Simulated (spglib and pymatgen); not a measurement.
**Sm$_{2}$Tl in P6₃/mmc**

```cif
data_Sm4Tl2
_chemical_formula_sum 'Sm4 Tl2'
_space_group_name_H-M_alt 'P63/mmc'
_space_group_IT_number 194
_space_group_name_Hall '-P 6c 2c'
_cell_length_a 5.49791
_cell_length_b 5.49791
_cell_length_c 6.82934
_cell_angle_alpha 90.000
_cell_angle_beta 90.000
_cell_angle_gamma 120.000
loop_
_atom_site_label
_atom_site_type_symbol
_atom_site_symmetry_multiplicity
_atom_site_Wyckoff_symbol
_atom_site_fract_x
_atom_site_fract_y
_atom_site_fract_z
_atom_site_occupancy
Sm1 Sm 2 a 0.00000 0.00000 0.00000 1
Sm2 Sm 2 d 0.66667 0.33333 0.25000 1
Tl1 Tl 2 c 0.33333 0.66667 0.25000 1
```

Q: Do the factor-group analysis of the Γ-point phonons.

A: Point group 6/mmm, 6 atoms in the primitive cell, 18 modes. Γ = 2B1g + 2E2g + 3A2u + B2u + 3E1u + E2u. Acoustic: A2u + E1u. IR active: 2A2u + 2E1u. Raman active: 2E2g. Silent: 2B1g + B2u + E2u. (Labels as in phonopy's character tables, standard setting.)

The structure is the DFT-relaxed one (GGA, GGA+U or r2SCAN) of Materials Project entry mp-319. By spglib and pymatgen, symprec 0.01 Å.
